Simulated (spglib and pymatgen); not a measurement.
Space group Imma (No. 74); a = 5.752 Å, b = 6.209 Å, c = 8.719 Å, α = β = γ = 90.00°

```csv
atom,site,symmetry,x,y,z
Li,4b,2/m..,0.0000,0.0000,0.5000
V,4e,mm2,0.0000,0.2500,0.2104
Cu,4d,.2/m.,0.2500,0.2500,0.7500
O,8i,.m.,0.2473,0.2500,0.0965
O,8h,m..,0.0000,0.0455,0.7279
```

All O atoms are moved by 0.15 Å along [100], the rest is kept.

**Question.** What space group results, and how do the sites split?

**Answer.** Orthorhombic, point group mm2 (order 4, from 8), Pearson symbol oI28. (No energy is implied.) Sites in one of the equivalent settings:

Space group Ima2 (No. 46); a = 6.209 Å, b = 8.719 Å, c = 5.752 Å, α = 90.00°, β = 90.00°, γ = 90.00°

```json
[
 {"atom": "Li", "site": "4a", "symmetry": "..2", "x": "0.0000", "y": "0.0000", "z": "0.5000"},
 {"atom": "V", "site": "4b", "symmetry": "m..", "x": "0.7500", "y": "0.2104", "z": "0.0000"},
 {"atom": "Cu", "site": "4b", "symmetry": "m..", "x": "0.2500", "y": "0.2500", "z": "0.2500"},
 {"atom": "O", "site": "4b", "symmetry": "m..", "x": "0.7500", "y": "0.0965", "z": "0.2212"},
 {"atom": "O", "site": "4b", "symmetry": "m..", "x": "0.2500", "y": "0.5965", "z": "0.2266"},
 {"atom": "O", "site": "8c", "symmetry": "1", "x": "0.0455", "y": "0.2279", "z": "0.4739"}
]
```

Coordinates from mp-1105144 of the Materials Project (computed, not measured). Worked out with spglib and pymatgen to 0.01 Å.
